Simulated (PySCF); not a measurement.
Gas-phase reaction: P2 + 4 O = 2 PO2

Computed with PySCF and rigid-rotor harmonic-oscillator thermochemistry at 1 bar. The comparison is the NASA 1993 polynomial table, which mixes measured and estimated data. After a fit of one offset per element over all species, the range-separated, M06-2X, PBE0/def2-QZVP and CCSD(T)/def2-TZVPP enthalpies, where run, lie to one side of the table for PO2 (+39 kJ/mol): a fault of the table's entry, another state or a shared error of the levels is possible; this was not checked at source. † marks an energy on the PBE0/def2-TZVP geometry and frequencies; other levels use their own. MP2 and CCSD(T) freeze the core. Open shells (unrestricted): O (multiplicity 3, electronic degeneracy 9), PO2 (multiplicity 2); the rest are closed-shell singlets. Spin-orbit splitting is ignored; it lowers the true energy and changes the entropy of O. MP2 isn't extrapolated to the basis-set limit; its ΔH°(298 K) is -1533.7 kJ in def2-SVP and -1792.2 kJ in def2-TZVPP. CCSD(T) isn't extrapolated to the basis-set limit; its ΔH°(298 K) is -1382.7 kJ in def2-SVP and -1623.7 kJ in def2-TZVPP. The harmonic model lacks anharmonicity and excited electronic states, which grow with temperature; levels with a mode under 35 cm⁻¹ are left out. The table's entry may be an old estimate for P2, PO2 (not checked at source).

```json
[
 {"level": "table", "ΔH°(298 K), kJ": "-1769.4", "minus table": "-", "ΔG°(800 K), kJ": "-1477.6"},
 {"level": "CCSD(T)/def2-SVP†", "ΔH°(298 K), kJ": "-1382.7", "minus table": "386.7", "ΔG°(800 K), kJ": "-1090.4"},
 {"level": "M06-2X/def2-TZVP†", "ΔH°(298 K), kJ": "-1690.6", "minus table": "78.8", "ΔG°(800 K), kJ": "-1398.3"},
 {"level": "MP2/def2-SVP†", "ΔH°(298 K), kJ": "-1533.7", "minus table": "235.7", "ΔG°(800 K), kJ": "-1241.3"},
 {"level": "PBE/def2-SVP", "ΔH°(298 K), kJ": "-1765.2", "minus table": "4.2", "ΔG°(800 K), kJ": "-1475.8"},
 {"level": "PBE/def2-TZVP†", "ΔH°(298 K), kJ": "-1870.1", "minus table": "-100.7", "ΔG°(800 K), kJ": "-1577.8"},
 {"level": "PBE0/def2-QZVP†", "ΔH°(298 K), kJ": "-1706.4", "minus table": "63.0", "ΔG°(800 K), kJ": "-1414.1"},
 {"level": "PBE0/def2-SVP†", "ΔH°(298 K), kJ": "-1546.5", "minus table": "222.9", "ΔG°(800 K), kJ": "-1254.2"},
 {"level": "ωB97X-V/def2-TZVP†", "ΔH°(298 K), kJ": "-1723.3", "minus table": "46.1", "ΔG°(800 K), kJ": "-1430.9"}
]
```
